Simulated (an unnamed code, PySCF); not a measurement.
Gas-phase reaction in SMILES: [CH2]CC(=O)O -> C[CH]C(=O)O
Geometries: B3LYP-D3(BJ)/def2-TZVP minima from the unnamed code, one conformer each, not searched for the lowest.

Property: isomerisation energy (0 K, with B3LYP-D3(BJ) harmonic zero-point energies from PySCF), in kcal/mol. Cores are frozen in the correlated levels unless marked. Open shells are spin-unrestricted. Spin-orbit coupling is left out. Non-relativistic. CBS marks a two-point X^-3 extrapolation of the correlation energy; Hartree-Fock from the larger set. The bracket is a focal-point correction in the basis named.

```tsv
level	program	isomerisation energy (kcal/mol)
HF/cc-pVDZ	unnamed code	-6.6
HF/cc-pVTZ	unnamed code	-6.4
B97M-V/def2-TZVPD	unnamed code	-10.6
PBE0/STO-3G	unnamed code	-12.5
r2SCANh/def2-TZVPD	unnamed code	-9.1
B2GP-PLYP-D3(BJ)/def2-TZVPD	unnamed code + dftd3	-8.4
RPA@PBE/cc-pVTZ	unnamed code	-8.0
RPA@PBE/cc-pVQZ	unnamed code	-8.2
SCS-MP2/6-31G	unnamed code	-4.1
RI-MP2/CBS(cc-pVTZ,cc-pVQZ)+[CCSD(T)-MP2]/cc-pVTZ	unnamed code	-7.7
```
